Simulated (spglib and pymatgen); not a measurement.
Simulated powder pattern, Cu Kα, λ = 1.54184 Å (kinematic, ideal powder, no thermal factors, no anomalous dispersion; the 14 strongest lines at most, above 1 %, up to 2θ = 90°):

```tsv
2θ (°)	I/Imax (%)
24.01	28
32.63	27
40.92	100
46.82	34
49.15	15
53.29	15
60.25	10
68.38	11
70.23	20
73.62	6.0
77.84	5.3
82.87	26
86.35	12
88.71	11
```

Question: Pick the candidate that matches the pattern.
A. CrCoP, Pnma (No. 62), a = 5.7301 Å, b = 3.5245 Å, c = 6.6816 Å, α = β = γ = 90.00°
B. CrCoO4, Cmcm (No. 63), a = 5.4341 Å, b = 7.9692 Å, c = 5.8685 Å, α = β = γ = 90.00°
C. CoPtO2, R-3m, hexagonal axes (No. 166), a = b = 2.8245 Å, c = 17.8182 Å, α = β = 90.00°, γ = 120.00°
D. CrCoPt2, P4/mmm (No. 123), a = b = 3.8805 Å, c = 3.7071 Å, α = β = γ = 90.00°

Answer: D, CrCoPt2, P4/mmm (No. 123), a = b = 3.8805 Å, c = 3.7071 Å, α = β = γ = 90.00°

Other candidates: CoPtO2, DFT-relaxed, Materials Project mp-19210; CrCoP, DFT-relaxed, Materials Project mp-1102834; CrCoO4, DFT-relaxed, Materials Project mp-18788.

Coordinates from mp-570863 of the Materials Project (computed, not measured). Analysis: spglib and pymatgen, 0.01 Å.
